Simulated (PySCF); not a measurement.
Gas-phase reaction: SiF4.NH3 + 2 SiF2 = N + 3 SiH + 4 F2

Energies from PySCF, thermal terms from the rigid-rotor harmonic-oscillator model, ideal gas at 1 bar. † marks an energy on the PBE0/def2-TZVP geometry and frequencies; other levels use their own. 6-31G* has spherical d functions here. Open shells (unrestricted): N (multiplicity 4), SiH (multiplicity 2); the rest are closed-shell singlets. Spin-orbit splitting is ignored; it lowers the true energy and changes the entropy of SiH. B3LYP is the form with VWN-RPA correlation. Adducts (SiF4.NH3) have no counterpoise correction, and HF, PBE, BLYP, B3LYP and PBE0 lack dispersion. SiF4.NH3: computed as isolated molecules; such fragments, hydroxides, amides, oligomers or adducts are transient or little studied in the gas.

```tsv
level	ΔH°(298 K), kJ
B3LYP/6-31G*	4256
B3LYP/def2-TZVP†	…
BLYP/def2-TZVP†	4278
HF/6-31G*	…
HF/def2-TZVP†	…
PBE/def2-TZVP†	…
PBE0/def2-TZVP	4429
LDA/def2-TZVP†	4701
ωB97M-V/def2-TZVP†	4520
ωB97X-V/def2-TZVP†	4482
```

### Question
What belongs in the gaps?

### Answer

- B3LYP/def2-TZVP†, ΔH°(298 K), kJ: 4404
- HF/6-31G*, ΔH°(298 K), kJ: 4106
- HF/def2-TZVP†, ΔH°(298 K), kJ: 4246
- PBE/def2-TZVP†, ΔH°(298 K), kJ: 4335
